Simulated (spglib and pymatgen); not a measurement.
NdCrO3 in Pnma

Space group Pnma (No. 62); a = 5.5342 Å, b = 7.7147 Å, c = 5.4210 Å, α = β = γ = 90.00°

```json
[
 {"atom": "Nd", "site": "4c", "symmetry": ".m.", "x": "0.4515", "y": "0.2500", "z": "0.0112"},
 {"atom": "Cr", "site": "4a", "symmetry": "-1", "x": "0.0000", "y": "0.0000", "z": "0.0000"},
 {"atom": "O", "site": "8d", "symmetry": "1", "x": "0.2091", "y": "0.0444", "z": "0.2917"},
 {"atom": "O", "site": "4c", "symmetry": ".m.", "x": "0.0200", "y": "0.2500", "z": "0.9167"}
]
```

**Question.** Generate every atomic position in the conventional cell.

**Answer.** 20 atoms, in fractional coordinates:

| atom | x | y | z |
|---|---|---|---|
| Nd | 0.0485 | 0.7500 | 0.5112 |
| Nd | 0.4515 | 0.2500 | 0.0112 |
| Nd | 0.5485 | 0.7500 | 0.9888 |
| Nd | 0.9515 | 0.2500 | 0.4888 |
| Cr | 0.0000 | 0.0000 | 0.0000 |
| Cr | 0.0000 | 0.5000 | 0.0000 |
| Cr | 0.5000 | 0.0000 | 0.5000 |
| Cr | 0.5000 | 0.5000 | 0.5000 |
| O | 0.2091 | 0.0444 | 0.2917 |
| O | 0.2091 | 0.4556 | 0.2917 |
| O | 0.2909 | 0.5444 | 0.7917 |
| O | 0.2909 | 0.9556 | 0.7917 |
| O | 0.7091 | 0.0444 | 0.2083 |
| O | 0.7091 | 0.4556 | 0.2083 |
| O | 0.7909 | 0.5444 | 0.7083 |
| O | 0.7909 | 0.9556 | 0.7083 |
| O | 0.0200 | 0.2500 | 0.9167 |
| O | 0.4800 | 0.7500 | 0.4167 |
| O | 0.5200 | 0.2500 | 0.5833 |
| O | 0.9800 | 0.7500 | 0.0833 |

Structure: Materials Project mp-19269, relaxed with DFT. Analysis: spglib and pymatgen, 0.01 Å.
